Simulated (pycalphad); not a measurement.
Phase fractions of Mg-4.91Mn-2.81Cr-0.06Al (at.%)

Computed with pycalphad from the COST 507 light-alloy database (1999), at 1 atm. No gas phase is included, though pure Mg would boil below 1377 °C. The database dates from 1999; later assessments differ in places, in temperatures and in the compounds included. Not assessed as a whole: an extrapolation from subsystems, which can miss ternary compounds. Phase fractions are per mole of atoms. Kinetics are ignored, which matters at the lower temperatures.

| T (°C) | LIQUID | BCC_A2 | CR3MN5 | HCP_A3 | CUB_A13 |
|---|---|---|---|---|---|
| 1377 | 0.959 | 0.041 | - | - | - |
| 1327 | 0.957 | 0.043 | - | - | - |
| 1277 | 0.955 | 0.045 | - | - | - |
| 1227 | 0.952 | 0.048 | - | - | - |
| 1177 | 0.950 | 0.050 | - | - | - |
| 1127 | 0.948 | 0.052 | - | - | - |
| 1077 | 0.945 | 0.055 | - | - | - |
| 1027 | 0.943 | 0.057 | - | - | - |
| 977 | 0.941 | 0.059 | - | - | - |
| 927 | 0.939 | 0.061 | - | - | - |
| 877 | 0.935 | 0.035 | 0.030 | - | - |
| 827 | 0.932 | 0.018 | 0.050 | - | - |
| 777 | 0.930 | 0.010 | 0.060 | - | - |
| 727 | 0.928 | 0.006 | 0.066 | - | - |
| 677 | 0.926 | 0.003 | 0.070 | - | - |
| 627 | - | 0.004 | 0.071 | 0.926 | - |
| 577 | - | 0.003 | 0.072 | 0.925 | - |
| 527 | - | 0.002 | 0.073 | 0.924 | trace |
| 477 | - | - | 0.075 | 0.923 | 0.002 |
| 427 | - | - | 0.075 | 0.923 | 0.002 |
| 377 | - | - | 0.075 | 0.923 | 0.002 |
| 327 | - | - | 0.075 | 0.922 | 0.003 |
| 277 | - | - | 0.075 | 0.922 | 0.003 |
| 227 | - | - | 0.075 | 0.922 | 0.003 |
| 177 | - | - | 0.075 | 0.922 | 0.003 |
| 127 | - | - | 0.075 | 0.922 | 0.003 |
| 77 | - | - | 0.075 | 0.922 | 0.003 |

Database names, with the compositions (at.%) that they take in these runs: CR3MN5: Mn 62 Cr 38. BCC_A2 is bcc; HCP_A3 is hcp; CUB_A13 is β-Mn.
